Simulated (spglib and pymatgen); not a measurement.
Space group R-3m, hexagonal axes (No. 166); a = b = 4.2220 Å, c = 22.0388 Å, α = β = 90.00°, γ = 120.00°

| atom | site | symmetry | x | y | z |
|---|---|---|---|---|---|
| K | 3b | -3m | 0.0000 | 0.0000 | 0.5000 |
| Pr | 3a | -3m | 0.0000 | 0.0000 | 0.0000 |
| S | 6c | 3m | 0.0000 | 0.0000 | 0.2630 |

In the conventional cell, repeated periodically, the K atom at (0.0000, 0.0000, 0.5000) of the first cell is replaced by Sc; no atom relaxes.

Question: Which space group has the crystal after this change?

Answer: Trigonal, point group -3m (order 12, from 12), Pearson symbol hP12. (No energy is implied.) Sites in one of the equivalent settings:

Space group P-3m1 (No. 164); a = 4.222 Å, b = 4.222 Å, c = 22.039 Å, α = 90.00°, β = 90.00°, γ = 120.00°

| atom | site | symmetry | x | y | z |
|---|---|---|---|---|---|
| K | 2d | 3m. | 0.3333 | 0.6667 | 0.1667 |
| Pr | 1a | -3m. | 0.0000 | 0.0000 | 0.0000 |
| S | 2d | 3m. | 0.6667 | 0.3333 | 0.0703 |
| S | 2c | 3m. | 0.0000 | 0.0000 | 0.2630 |
| Pr | 2d | 3m. | 0.6667 | 0.3333 | 0.3333 |
| Sc | 1b | -3m. | 0.0000 | 0.0000 | 0.5000 |
| S | 2d | 3m. | 0.3333 | 0.6667 | 0.4036 |

Structure: Materials Project mp-15782, relaxed with DFT. Analysis: spglib and pymatgen, 0.01 Å.
